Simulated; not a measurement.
Subject: the reaction energy. Reaction: MnO2 (rutile) + Ag (fcc) → MnAgO2 (C2/m). A negative value means that the right-hand side lies lower.

MnAgO2 (C2/m), 4 atoms in the cell; this is a cell whose start was taken from, or built on, an entry of a structure database, and that this text hasn't matched to a measured one; metallic (partly filled levels) with PBE; spin state with PBE: net moment 4.0 μB a cell, k-point mesh 14×14×6 on the run's own vectors.
```
AgMnO2
1.0
    0.00000    -2.91790     0.00000
   -2.83646     1.45895    -0.00428
    1.33247     0.00000    -6.25655
Mn Ag O
1 1 2
Direct
  0.50000   0.00000   0.50000
  0.00000   0.00000   0.00000
  0.90171   0.80341   0.66320
  0.09829   0.19659   0.33680
```

MnO2 (rutile, P4₂/mnm), 6 atoms in the cell; metallic (partly filled levels) with PBE; spin state with PBE: moments up on 1 and down on 1 atoms, net moment 0.0 μB a cell, k-point mesh 12×8×8 on the run's own vectors.
```xyz
6
Lattice="0.0000 0.0000 2.8710 3.1285 -3.1285 0.0000 3.1285 3.1285 0.0000" Properties=species:S:1:pos:R:3 pbc="T T T"
Mn     0.0000     0.0000     0.0000
Mn     3.1285     0.0000     1.4355
O      3.1285    -1.2241     0.0000
O      3.1285     1.2241     0.0000
O      1.2241     0.0000     1.4355
O      5.0329     0.0000     1.4355
```
Directions of the spins with PBE, in the order of the atoms (0 for none): + - 0 0 0 0.

Ag (fcc, Fm-3m), 1 atom in the cell, k-point mesh 26×26×26 on the run's own vectors. Conventional cell: a = b = c = 4.1479 Å, α = β = γ = 90.00°.

Computed with an electronic-structure code (plane waves, PAW), the program's default PAW set, cutoff 420 eV. The structures are at rest with PBE; other levels are single points on them. HSE06 runs on coarser k-point meshes, mended by the PBE difference between the two meshes. Some cells are metallic or hold partly filled levels, where a hybrid on a coarse mesh is less sure. Neutral cells; Fermi-Dirac smearing of at most 0.10 eV in the solids, energies taken to zero width. The lattices are those relaxed with PBE, so at other levels the solids can be strained, which adds to the spread. A dispersion term (D3(BJ), or D4 for r2SCAN) was computed beside these levels and is taken off wherever the name lacks it. The PAW files were made for PBE and serve at the other functionals too. Space groups of crystals are read within 0.01 Å. Nuclei at rest; no vibrational terms. The structures are the rest points that the relaxations reached, not proven lowest. The d electrons get no Hubbard U. No search over spin orders was made beyond those shown. The state moves with the level: MnAgO2 (C2/m) is free of partly filled levels with HSE06 but metallic or partly filled with PBE; MnO2 (rutile) is free of partly filled levels with HSE06 but metallic or partly filled with PBE. Where moments are parallel, another order may lie lower.

Task: Give the value at the level PBE.

Result: 0.65 eV, for MnO2 (rutile) + Ag (fcc) → MnAgO2 (C2/m).

Task: List the value at the remaining levels and say how far they part.

Result: 
```json
[
 {"Method": "HSE06", "value (eV)": "-0.16", "less PBE": "-0.81"}
]
```

The levels shown span 0.81 eV, from HSE06 (-0.16) to PBE (0.65). They disagree on the sign.

The program is a quantum-chemistry and plane-wave code.
